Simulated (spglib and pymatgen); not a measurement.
Space group I4/mcm (No. 140); a = 7.2969 Å, b = 7.2969 Å, c = 5.6170 Å, α = 90.00°, β = 90.00°, γ = 90.00°

| atom | site | symmetry | x | y | z |
|---|---|---|---|---|---|
| Na | 8h | m.2m | 0.1747 | 0.3253 | 0.0000 |
| Au | 4a | 422 | 0.0000 | 0.0000 | 0.2500 |

Q: What layers does a cut along (110) meet, and what is the surface unit cell?

A: Surface mesh 5.617 Å × 5.875 Å, angle 118.6°, area 28.98 Å². The stacking repeats (up to a lateral shift) every 5.160 Å. Layers (atoms within 0.1 Å grouped), per mesh:

```
layer  height (Å)  atoms  gap to next (Å)
-----  ----------  -----  ---------------
1            0.00    Na2             1.80
2            1.80     Na             0.78
3            2.58    Au2             0.78
4            3.36     Na             1.80
```

Coordinates from mp-1363 of the Materials Project (computed, not measured). (spglib and pymatgen; tolerance 0.01 Å.)
